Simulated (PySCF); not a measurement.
Gas-phase reaction: SnH₂ + 2 H + SnF₄ = 2 SnH₂F₂

Computed with PySCF (xtb for GFN2) and rigid-rotor harmonic-oscillator thermochemistry at 1 bar. † marks an energy on the PBE0/def2-TZVP geometry and frequencies; other levels use their own. Open shells (unrestricted): H (multiplicity 2); the rest are closed-shell singlets. GFN2 has no spin-polarisation term. B3LYP is the form with VWN-RPA correlation. Sn: scalar-relativistic def2 core potential, no spin-orbit coupling. SnH₂, SnH₂F₂: computed as isolated molecules; such fragments, hydroxides, amides, oligomers or adducts are transient or little studied in the gas.

PBE0/def2-QZVP† gives ΔH°(298 K) = -550 kJ.

Task: What do B3LYP/def2-TZVP†, GFN2-xTB, PBE0/def2-TZVP give?

Result: B3LYP/def2-TZVP†: -556 kJ; GFN2-xTB: -574 kJ; PBE0/def2-TZVP: -549 kJ. For scale, ΔH°(298 K) is -550 kJ at this level, -564 kJ at ωB97M-V/def2-TZVP†, and runs from -615 to -456 kJ over the 18 levels computed.
